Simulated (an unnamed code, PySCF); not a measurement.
Species: Li$_{3}$, charge 0, multiplicity 2. It need not be the lowest isomer of its formula. SMILES: [Li][Li][Li]
Coordinates optimised at B3LYP-D3(BJ)/def2-TZVP (unnamed code):
```xyz
3

Li    -1.1991    -0.8538     0.0158
Li     1.5842    -0.9560    -0.0058
Li    -0.3851     1.8097    -0.0100
```
Charge 0, spin multiplicity 2.

Property: atomisation energy (electronic, to ground-state atoms), in kcal/mol. Cores are frozen in the correlated levels unless marked. Open shells are spin-unrestricted. No spin-orbit coupling. Non-relativistic. CBS(X,Y): correlation extrapolated as X^-3; Hartree-Fock from the larger set.

| level | program | atomisation energy (kcal/mol) |
|---|---|---|
| SVWN5/def2-TZVPD | unnamed code | 39.0 |
| revPBE-D4/def2-TZVPD | unnamed code + dftd4 | 33.6 |
| BP86-D3(BJ)/def2-TZVPD | PySCF + dftd3 | 35.4 |
| TPSS/def2-TZVPD | PySCF | 38.0 |
| PW6B95-D4/def2-TZVPD | PySCF + dftd4 | 31.1 |
| MN15-D3(BJ)/def2-TZVPD | PySCF + dftd3 | 35.2 |
| MN15/def2-TZVPD | PySCF | 35.2 |

Estimate the value at CCSD(T)/CBS(def2-TZVPPD,def2-QZVPPD) as computed with the unnamed code.

37.8 kcal/mol, so MN15/def2-TZVPD differs from it by -2.6 kcal/mol.
